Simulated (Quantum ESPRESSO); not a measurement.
Quick settings and what they miss: Na3Hg (P1, 8 atoms in the cell)

Self-consistent single point.

```yaml
crystal:
  lattice:
    - [6.92868, 0.00000, 0.00000]
    - [-3.46434, 6.00041, 0.00000]
    - [0.00000, 0.00000, 5.44259]
  atoms:
    - { symbol: Na, position: [0.35319, 0.17004, 0.73721] }
    - { symbol: Na, position: [0.64446, 0.82745, 0.26196] }
    - { symbol: Na, position: [0.18633, 0.35757, 0.25863] }
    - { symbol: Na, position: [0.82660, 0.64932, 0.74822] }
    - { symbol: Na, position: [0.81864, 0.16934, 0.75465] }
    - { symbol: Na, position: [0.16875, 0.82377, 0.23720] }
    - { symbol: Hg, position: [0.67891, 0.33604, 0.24874] }
    - { symbol: Hg, position: [0.32312, 0.66648, 0.75341] }
```

Method of the run: LDA (PZ), GBRV 1.5 ultrasoft (LDA) pseudopotentials (plane waves; Quantum ESPRESSO 7.5).

Base settings: ecutwfc = 40 Ry; ecutrho = 200 Ry; occupations = smearing; smearing = methfessel-paxton; degauss = 0.0036749 Ry; potentials = {Na: na_lda_v1.5.uspp.F.UPF, Hg: hg_lda_v1.uspp.F.UPF}; K_POINTS = automatic 3 3 4 0 0 0; conv_thr = 1e-10 Ry; mixing_beta = 0.7.

Tight run (finer mesh or higher cutoff; not a proven limit): ecutwfc: 40 Ry → 56 Ry; ecutrho: 200 Ry → 280 Ry; conv_thr: 1e-10 Ry → 7.3e-11 Ry; K_POINTS: automatic 3 3 4 0 0 0 → automatic 5 5 6 0 0 0. It gave Fermi level (on the code's own zero) 4.06 eV; pressure -1.41 GPa; largest force (vector length) 0.071 eV/Å.

Quick runs, as changes from the base:
- A: the base itself
- B: ecutwfc: 40 Ry → 20 Ry; ecutrho: 200 Ry → 100 Ry; degauss: 0.0036749 Ry → 0.036749 Ry; K_POINTS: automatic 3 3 4 0 0 0 → automatic 2 2 2 0 0 0
- C: ecutwfc: 40 Ry → 28 Ry; ecutrho: 200 Ry → 140 Ry; degauss: 0.0036749 Ry → 0.036749 Ry; conv_thr: 1e-10 Ry → 7.3e-06 Ry; K_POINTS: automatic 3 3 4 0 0 0 → automatic 4 4 4 1 1 1

Energies are extrapolated to zero smearing width, which holds to low order in the width alone (under cold and Methfessel-Paxton smearing the free energy itself is taken).

Dashes: time of B, under 30 s; pressure of C, not trusted under this conv_thr with d or f elements.

The count of work is k-points × plane waves × bands × iterations; it is no time. Core times come from one kind of shared machine and are given to one figure; runs under 30 s give none.

The starting cell comes from a database of computed structures (which also holds hypothetical and non-ambient phases and stackings), without a prior relaxation at this level. Its atoms were displaced at random from the sites of space group no. 194.

```tsv
run	energy less tight (meV/atom)	pressure less tight (GPa)	largest miss in a force vector (eV/Å)	count of work / tight	core time / tight (rough)
A	18.2	0.10	0.077	0.18	0.2
B	3709.0	-94.57	0.096	0.023	–
C	193.8	–	0.023	0.24	0.2
```

Among the runs at the tight run's level, the energy misses run from 18.2 to 3709.0 meV/atom.

Left out of this page: 2 runs of the series outside the window shown, repeating another row's setting, or not comparable.
